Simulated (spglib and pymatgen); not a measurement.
Space group R-3, hexagonal axes (No. 148); a = b = 13.193 Å, c = 7.503 Å, α = β = 90.00°, γ = 120.00°

| atom | site | symmetry | x | y | z |
|---|---|---|---|---|---|
| Ba | 3a | -3. | 0.0000 | 0.0000 | 0.0000 |
| V | 18f | 1 | 0.1729 | 0.4025 | 0.1696 |
| V | 18f | 1 | 0.3915 | 0.0992 | 0.1718 |
| V | 3b | -3. | 0.0000 | 0.0000 | 0.5000 |
| O | 18f | 1 | 0.0413 | 0.4136 | 0.0107 |
| O | 18f | 1 | 0.1627 | 0.2733 | 0.0114 |
| O | 18f | 1 | 0.1498 | 0.1274 | 0.3549 |

Primitive lattice vectors (Å):
```
 6.5966   3.8085   2.5009
-6.5966   3.8085   2.5009
 0.0000  -7.6171   2.5009
```

Task: Compute the reciprocal basis b1, b2, b3 (a_i·b_j = 2π δ_ij).

Result: rows in 1/Å:
```
 0.4762   0.2750   0.8375
-0.4762   0.2750   0.8375
 0.0000  -0.5499   0.8375
```

Zone volume 0.6580 Å⁻³.

Task: How many irreducible k-points remain of a Γ-centred 4×4×4 mesh, with time reversal?

Result: 14 of 64.

Structure: Materials Project mp-510249, relaxed with DFT. By spglib and pymatgen, symprec 0.01 Å.
